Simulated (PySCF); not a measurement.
A structure optimised at PBE-D3(BJ)/def2-SVP, used in a PySCF frequency run:

```
Si
H 1 1.5046
H 1 1.5088 2 108.57
C 1 1.9584 2 109.20 3 -112.56
O 4 1.2264 1 121.96 2 -157.22
H 4 1.1339 5 118.53 1 179.37
H 5 1.8817 4 112.99 6 -170.93
O 7 0.9904 5 155.10 4 3.22
Si 8 1.6711 7 111.07 5 16.65
O 9 1.6826 8 115.32 7 78.35
H 10 0.9744 9 115.16 8 67.55
H 9 1.5013 8 106.34 7 -158.28
```

Q: Write its SMILES and formula.

A: O=C[SiH2][SiH](O)O, CH6O3Si2

Q: What are its rotational constants (standard atomic weights)?

A: 2.9593, 1.6909, 1.3884 GHz
